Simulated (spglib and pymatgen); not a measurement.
**Er(Al₅Fe)₂ structure problem**

Here is the system:

```yaml
crystal:
  lattice:
    - [4.41746, -5.02774, 0.00000]
    - [4.41746, 5.02774, 0.00000]
    - [0.00000, 0.00000, 8.85938]
  atoms:
    - { symbol: Er, position: [0.87406, 0.12594, 0.75000] }
    - { symbol: Er, position: [0.12594, 0.87406, 0.25000] }
    - { symbol: Al, position: [0.62546, 0.37454, 0.54965] }
    - { symbol: Al, position: [0.37454, 0.62546, 0.45035] }
    - { symbol: Al, position: [0.37454, 0.62546, 0.04965] }
    - { symbol: Al, position: [0.62546, 0.37454, 0.95035] }
    - { symbol: Al, position: [0.22748, 0.22748, 0.50000] }
    - { symbol: Al, position: [0.77252, 0.77252, 0.50000] }
    - { symbol: Al, position: [0.77252, 0.77252, 0.00000] }
    - { symbol: Al, position: [0.22748, 0.22748, 0.00000] }
    - { symbol: Al, position: [0.84162, 0.15838, 0.09676] }
    - { symbol: Al, position: [0.15838, 0.84162, 0.90324] }
    - { symbol: Al, position: [0.15838, 0.84162, 0.59676] }
    - { symbol: Al, position: [0.84162, 0.15838, 0.40324] }
    - { symbol: Al, position: [0.86619, 0.58627, 0.75000] }
    - { symbol: Al, position: [0.13381, 0.41373, 0.25000] }
    - { symbol: Al, position: [0.58627, 0.86619, 0.25000] }
    - { symbol: Al, position: [0.41373, 0.13381, 0.75000] }
    - { symbol: Al, position: [0.21904, 0.47852, 0.75000] }
    - { symbol: Al, position: [0.78096, 0.52148, 0.25000] }
    - { symbol: Al, position: [0.47852, 0.21904, 0.25000] }
    - { symbol: Al, position: [0.52148, 0.78096, 0.75000] }
    - { symbol: Fe, position: [0.00000, 0.50000, 0.50000] }
    - { symbol: Fe, position: [0.00000, 0.50000, 0.00000] }
    - { symbol: Fe, position: [0.50000, 0.00000, 0.50000] }
    - { symbol: Fe, position: [0.50000, 0.00000, 0.00000] }
```

Problem. Reduce this cell to its standard setting and name the space group.

Solution. Orthorhombic, point group mmm, Pearson symbol oS52; the primitive cell holds 26 atoms. Sites, in one of the equivalent choices of origin:

Space group Cmcm (No. 63); a = 8.8349 Å, b = 10.0555 Å, c = 8.8594 Å, α = 90.00°, β = 90.00°, γ = 90.00°

```
atom  site  symmetry       x       y       z
----  ----  --------  ------  ------  ------
Er      4c       m2m  0.0000  0.1259  0.7500
Al      8f       m..  0.0000  0.6255  0.0496
Al      8e       2..  0.2275  0.0000  0.0000
Al      8f       m..  0.0000  0.1584  0.0968
Al      8g       ..m  0.2738  0.1400  0.2500
Al      8g       ..m  0.1512  0.3703  0.2500
Fe      8d        -1  0.2500  0.2500  0.0000
```

The structure is the DFT-relaxed one (GGA, GGA+U or r2SCAN) of Materials Project entry mp-1212845. (spglib and pymatgen; tolerance 0.01 Å.)
